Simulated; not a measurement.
The pair A = PH3 (SMILES P) (first 4 atoms), B = CH3F (SMILES CF); geometry from B3LYP-D3(BJ)/def2-TZVP.
(charge 0, multiplicity 1):
```xyz
9

P      0.1038    -0.2056     0.8962
H      0.1924    -0.2524    -0.5198
H      0.4516     1.1655     0.9686
H      1.4343    -0.6506     1.0901
C     -0.2326    -0.1438     4.6257
F      0.8559     0.4050     3.9512
H     -0.9189    -0.5633     3.8902
H      0.1307    -0.9239     5.2955
H     -0.7224     0.6459     5.1962
```

Cores are frozen in the correlated methods. MP2 and its Hartree–Fock in aug-cc-pV(Q+d)Z, aug-cc-pV(T+d)Z are density fitted.

Run with Gaussian orbitals.

The counterpoise-corrected interaction energy is E(AB) − E(A in the pair's basis) − E(B in the pair's basis). Total energies (hartree):

| level | AB | A in the pair's basis | B in the pair's basis |
|---|---|---|---|
| HF/aug-cc-pV(T+d)Z | -481.5876821 | -342.4905684 | -139.0970654 |
| MP2/aug-cc-pV(T+d)Z | -482.2081234 | -342.6640035 | -139.5415975 |
| HF/aug-cc-pV(Q+d)Z | -481.6004215 | -342.4939110 | -139.1064656 |
| MP2/aug-cc-pV(Q+d)Z | -482.2613922 | -342.6775567 | -139.5811800 |
| MP2/aug-cc-pV(D+d)Z | -482.0396736 | -342.6202108 | -139.4173240 |
| CCSD(T)/aug-cc-pV(D+d)Z | -482.1040967 | -342.6549430 | -139.4471109 |

**Question.** Work out the counterpoise-corrected interaction energy at the basis-set limit: extrapolate the MP2 correlation part as X⁻³, take Hartree–Fock from the larger set, and add the CCSD(T) − MP2 difference of aug-cc-pV(D+d)Z.

**Answer.** 
1. Differences (1 hartree = 627.509 kcal/mol): HF/aug-cc-pV(T+d)Z -0.030; MP2/aug-cc-pV(T+d)Z -1.583; HF/aug-cc-pV(Q+d)Z -0.028; MP2/aug-cc-pV(Q+d)Z -1.666; MP2/aug-cc-pV(D+d)Z -1.342; CCSD(T)/aug-cc-pV(D+d)Z -1.282.
2. Correlation parts, MP2 less HF: -1.552 in aug-cc-pV(T+d)Z (X = 3), -1.638 in aug-cc-pV(Q+d)Z (X = 4).
3. Limit (4³·(-1.638) − 3³·(-1.552))/(4³ − 3³) = -1.701; with HF/aug-cc-pV(Q+d)Z it gives -1.729.
4. CCSD(T) less MP2 in aug-cc-pV(D+d)Z: 0.060.
Result: -1.67 kcal/mol, against -1.58 at MP2/aug-cc-pV(T+d)Z. It is an estimate of this method's limit, not of the exact value.
